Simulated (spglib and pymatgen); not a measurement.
**Pb2SeS: one structure**

```yaml
crystal:
  lattice:
    - [2.14835, 1.24035, 7.01555]
    - [-2.14835, 1.24035, 7.01555]
    - [0.00000, -2.48070, 7.01555]
  atoms:
    - { symbol: Pb, position: [0.75311, 0.75311, 0.75311] }
    - { symbol: Pb, position: [0.24689, 0.24689, 0.24689] }
    - { symbol: Se, position: [0.00000, 0.00000, 0.00000] }
    - { symbol: S, position: [0.50000, 0.50000, 0.50000] }
```

### Question
Convert this structure to an XYZ file.

### Answer

```xyz
4
Lattice="2.1483 1.2403 7.0156 -2.1483 1.2403 7.0156 0.0000 -2.4807 7.0156" Properties=species:S:1:pos:R:3 pbc="T T T"
Pb     0.0000     0.0000    15.8504
Pb     0.0000     0.0000     5.1963
Se     2.1483     1.2403     7.0156
S      0.0000     0.0000    10.5233
```

Coordinates from mp-1219926 of the Materials Project (computed, not measured). (spglib and pymatgen; tolerance 0.01 Å.)
